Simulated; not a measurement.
# Uncharged defects in Mo (bcc)

Each row is a formation energy against the perfect crystal and the reservoirs in brackets; V_X is an empty X site, X_Y an X atom on a Y site, X_i an atom off the sites. Values in eV.

All numbers come from an electronic-structure code, plane waves with PAW, the program's default PAW set, cutoff 420 eV, 500 eV for r2SCAN. The structures are at rest with PBE, within the held lattices; other levels are single points on them. Neutral cells; Fermi-Dirac smearing of at most 0.10 eV in the solids, energies taken to zero width. The lattices are those relaxed with PBE, so at other levels the solids can be strained, which adds to the spread. Larger cells are relaxed from a start prepared with the learned potential CHGNet, on a coarser mesh till forces fall under 0.03 eV/Å, which some starts already meet. A dispersion term (D3(BJ), or D4 for r2SCAN) was computed beside these levels and is taken off wherever the name lacks it. The PAW files were made for PBE and serve at the other functionals too. Space groups of crystals are read within 0.01 Å. Static lattices, no vibrational contributions. The structures are the rest points that the relaxations reached, not proven lowest. Spin-orbit coupling is left out. The d electrons get no Hubbard U. No correction for cell size. Mesh and cell size may move defect energies by 0.1 eV or more. For some rows a cell is symmetric and got no random move, so less symmetric positions weren't tried.

```tsv
system	PBE	r2SCAN
Au_Mo (64 sites; Au (fcc))	1.38	1.42
F_i (64 sites; F_i amid 4 Mo; F2 (gas))	1.76	1.28
Cu_Mo (64 sites; Cu (fcc))	1.10	…
N_i (64 sites; N_i amid 6 Mo; N2 (gas))	0.79	0.55
Hf_Mo (64 sites; Hf (hcp))	-0.26	…
H_i (64 sites; H_i amid 4 Mo; H2 (gas))	0.59	0.53
```

**Question.** What belongs in the gaps?

**Answer.** 
- Cu_Mo (64 sites; Cu (fcc)), r2SCAN: 1.25
- Hf_Mo (64 sites; Hf (hcp)), r2SCAN: -0.34
